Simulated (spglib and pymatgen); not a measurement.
LiRhF$_{6}$: one structure

```yaml
crystal:
  lattice:
    - [2.45122, 1.41521, 4.49043]
    - [-2.45122, 1.41521, 4.49043]
    - [0.00000, -2.83043, 4.49043]
  atoms:
    - { symbol: Li, position: [0.50000, 0.50000, 0.50000] }
    - { symbol: Rh, position: [0.00000, 0.00000, 0.00000] }
    - { symbol: F, position: [0.75948, 0.37973, 0.10302] }
    - { symbol: F, position: [0.24052, 0.62027, 0.89698] }
    - { symbol: F, position: [0.37973, 0.10302, 0.75948] }
    - { symbol: F, position: [0.62027, 0.89698, 0.24052] }
    - { symbol: F, position: [0.10302, 0.75948, 0.37973] }
    - { symbol: F, position: [0.89698, 0.24052, 0.62027] }
```

Give the reciprocal lattice vectors (with 2π) and the volume of the Brillouin zone.

rows in 1/Å:
```
 1.2816   0.7400   0.4664
-1.2816   0.7400   0.4664
 0.0000  -1.4799   0.4664
```

Zone volume 2.654 Å⁻³.

Reduce the Γ-centred 12×12×12 Monkhorst–Pack mesh by symmetry and time reversal: how many points are left?

294 of 1728.

The structure is the DFT-relaxed one (GGA, GGA+U or r2SCAN) of Materials Project entry mp-11171. (spglib and pymatgen; tolerance 0.01 Å.)
